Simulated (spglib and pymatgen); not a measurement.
**ScIr$_{2}$ in Fd-3m**

```cif
data_Ir16Sc8
_chemical_formula_sum 'Sc8 Ir16'
_space_group_name_H-M_alt 'Fd-3m :1'
_space_group_IT_number 227
_space_group_name_Hall 'F 4d 2 3 -1d'
_cell_length_a 7.37348
_cell_length_b 7.37348
_cell_length_c 7.37348
_cell_angle_alpha 90.000
_cell_angle_beta 90.000
_cell_angle_gamma 90.000
loop_
_atom_site_label
_atom_site_type_symbol
_atom_site_symmetry_multiplicity
_atom_site_Wyckoff_symbol
_atom_site_fract_x
_atom_site_fract_y
_atom_site_fract_z
_atom_site_occupancy
Sc1 Sc 8 b 0.50000 0.50000 0.50000 1
Ir1 Ir 16 c 0.12500 0.12500 0.12500 1
```

**Question.** Do the factor-group analysis of the Γ-point phonons.

**Answer.** Point group m-3m, 6 atoms in the primitive cell, 18 modes. Γ = T2g + A2u + Eu + 3T1u + T2u. Acoustic: T1u. IR active: 2T1u. Raman active: T2g. Silent: A2u + Eu + T2u. (Labels as in phonopy's character tables, standard setting.)

**Question.** State what symmetry allows for the dielectric, piezoelectric and elastic tensors.

**Answer.** 
* **Point group**: m-3m
* **Centre of inversion**: yes
* **Chiral (Sohncke) group**: no
* **Spontaneous polarisation**: forbidden
* **Dielectric tensor**: 1 independent; non-zero ε11, ε22, ε33
* **Piezoelectric tensor**: all zero
* **Elastic tensor**: 3 independent; non-zero C11, C12, C13, C22, C23, C33, C44, C55, C66

(Cartesian frame: a along x, b in the xy plane; Voigt indices.)

Structure: Materials Project mp-2263, relaxed with DFT. (spglib and pymatgen; tolerance 0.01 Å.)
